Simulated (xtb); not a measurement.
Job for xtb: GFN1-xTB on C3H9N (SMILES CN(C)C).

```
$ xtb mol.xyz --gfn 1 --sp --chrg 0 --uhf 0
13

C     -0.65353468    -1.22221753     0.01706517
N      0.15792665    -0.09447205     0.43343443
C     -0.62356783     1.12447922     0.51751856
C      1.31901027     0.07266261    -0.41955760
H     -1.48394165    -1.35783817     0.71174557
H     -1.07398909    -1.09558572    -0.99749655
H     -0.05270246    -2.13300398     0.02187988
H     -1.04176303     1.43292317    -0.45825480
H     -0.00064663     1.93914664     0.89014111
H     -1.45395462     0.98528314     1.21151693
H      1.93945676     0.88851848    -0.04540748
H      1.05089476     0.30022004    -1.46764713
H      1.91681154    -0.84011583    -0.41493806
```

The head of its log:

```
[...]
           -------------------------------------------------
          |                Calculation Setup                |
           -------------------------------------------------



           -------------------------------------------------
          |                 G F N 1 - x T B                 |
           -------------------------------------------------

        Reference                      10.1021/acs.jctc.7b00118
      * Hamiltonian:
        H0-scaling (s, p, d)           1.850000    2.250000    2.000000
        zeta-weighting                 0.000000
      * Dispersion:
        s8                             2.400000
        a1                             0.630000
        a2                             5.000000
        s9                             0.000000
      * Repulsion:
        kExp                           1.500000
        rExp                           1.000000
      * Coulomb:
        alpha                          2.000000
        third order                    atomic
        anisotropic                    false
      * Halogen bond correction:
        rad-scale                      1.300000
        damping                        0.440000


          ...................................................
          :                      SETUP                      :
          :.................................................:
          :  # basis functions                  34          :
          :  # atomic orbitals                  34          :
          :  # shells                           26          :
          :  # electrons                        26          :
          :  # halogen bonds                     0          :
          :  max. iterations                   250          :
          :  Hamiltonian                  GFN1-xTB          :
          :  restarted?                      false          :
          :  GBSA solvation                  false          :
          :  PC potential                    false          :
          :  electronic temp.          300.0000000     K    :
          :  accuracy                    1.0000000          :
          :  -> integral cutoff          0.2500000E+02      :
          :  -> integral neglect         0.1000000E-07      :
          :  -> SCF convergence          0.1000000E-05 Eh   :
          :  -> wf. convergence          0.2000000E-04 e    :
          :  Broyden damping             0.4000000          :
          :  net charge                          0          :
          :  unpaired electrons                  0          :
          ...................................................

 iter      E             dE          RMSdq      gap      omega  full diag
   1    -14.5227989 -0.145228E+02  0.714E+00    6.27       0.0  T
   2    -14.5441674 -0.213685E-01  0.435E+00    6.86       1.0  T
```

Task: What total energy does the run end on?

Result: -14.3758 hartree.
